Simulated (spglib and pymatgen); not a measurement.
Simulated powder pattern, Cu Kα, λ = 1.54184 Å (kinematic, ideal powder, no thermal factors, no anomalous dispersion; the 14 strongest lines at most, above 1 %, up to 2θ = 90°):

```
2θ (°)  I/Imax (%)
------  ----------
32.36           10
35.36           15
39.91           41
42.45          100
46.42           46
49.42          8.1
55.05          5.3
59.67          6.3
64.70          8.4
69.53           10
72.48           34
74.22          9.2
78.79          5.0
87.76           17
```

### Question
Which structure gives this pattern?
A. Hf9CoMo4, P6₃/mmc (No. 194), a = b = 8.6569 Å, c = 8.3687 Å, α = β = 90.00°, γ = 120.00°
B. Co3Mo3C, Fd-3m, origin choice 1 (No. 227), a = b = c = 11.0658 Å, α = β = γ = 90.00°
C. Co2Mo4C, Fd-3m, origin choice 1 (No. 227), a = b = c = 11.2988 Å, α = β = γ = 90.00°
D. GdMoC2, Pnma (No. 62), a = 5.7275 Å, b = 3.4434 Å, c = 10.8195 Å, α = β = γ = 90.00°

### Answer
B, Co3Mo3C, Fd-3m, origin choice 1 (No. 227), a = b = c = 11.0658 Å, α = β = γ = 90.00°

Other candidates: GdMoC2, DFT-relaxed, Materials Project mp-1106263; Co2Mo4C, DFT-relaxed, Materials Project mp-505574; Hf9CoMo4, DFT-relaxed, Materials Project mp-973612.

The structure is the DFT-relaxed one (GGA, GGA+U or r2SCAN) of Materials Project entry mp-1194380. Analysis: spglib and pymatgen, 0.01 Å.
